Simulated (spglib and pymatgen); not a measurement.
# YbGa₄Ni: one structure

```
CELL_PARAMETERS angstrom
      2.05408    -7.66627     0.00000
      2.05408     7.66627     0.00000
      0.00000     0.00000     6.57167
ATOMIC_POSITIONS crystal
  Yb 0.62442 0.37558 0.75000
  Yb 0.37558 0.62442 0.25000
  Ga 0.18568 0.81432 0.44968
  Ga 0.81432 0.18568 0.55032
  Ga 0.81432 0.18568 0.94968
  Ga 0.18568 0.81432 0.05032
  Ga 0.00000 0.00000 0.00000
  Ga 0.00000 0.00000 0.50000
  Ga 0.56856 0.43144 0.25000
  Ga 0.43144 0.56856 0.75000
  Ni 0.72309 0.27691 0.25000
  Ni 0.27691 0.72309 0.75000
```

### Question
Give it as an XYZ file.

### Answer

```xyz
12
Lattice="2.0541 -7.6663 0.0000 2.0541 7.6663 0.0000 0.0000 0.0000 6.5717" Properties=species:S:1:pos:R:3 pbc="T T T"
Yb     2.0541    -1.9077     4.9288
Yb     2.0541     1.9077     1.6429
Ga     2.0541     4.8193     2.9551
Ga     2.0541    -4.8193     3.6165
Ga     2.0541    -4.8193     6.2410
Ga     2.0541     4.8193     0.3307
Ga     0.0000     0.0000     0.0000
Ga     0.0000     0.0000     3.2858
Ga     2.0541    -1.0512     1.6429
Ga     2.0541     1.0512     4.9288
Ni     2.0541    -3.4205     1.6429
Ni     2.0541     3.4205     4.9288
```

The structure is the DFT-relaxed one (GGA, GGA+U or r2SCAN) of Materials Project entry mp-12895. (spglib and pymatgen; tolerance 0.01 Å.)
